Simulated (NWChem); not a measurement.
Isomers of C$_{2}$H$_{5}$NOSi, each optimised at B3LYP/6-31G* with NWChem, gas phase unless a solvent is named. Flexible species stand in one conformer each, which need not be the lowest. Pople sets run with spherical d functions. Relative energies count from the lowest isomer at each level and are electronic, without zero-point energy, on those geometries.

A: C1[Si@@H](OC=1)N
B: C1=NC[SiH2]O1
C: C[Si@@H]1N=CO1
D: CC1=N[SiH2]O1

| quantity | A | B | C | D |
|---|---|---|---|---|
| relative energy, PBE/def2-TZVP (kcal/mol) | 0.9 | 6.1 | 0.0 | 5.0 |
| relative energy, CAM-B3LYP/def2-TZVP (kcal/mol) | 0.0 | 6.5 | 0.6 | 4.7 |
| orbital gap (eV), B3LYP/6-31G* | 6.21 | 7.11 | 7.21 | 6.92 |
| SMD solvation free energy in water, B3LYP/6-31G* (kcal/mol) | -3.6 | -4.0 | -4.9 | -4.7 |
| SMD solvation free energy in toluene, B3LYP/6-31G* (kcal/mol) | -3.0 | -2.7 | -3.2 | -3.3 |
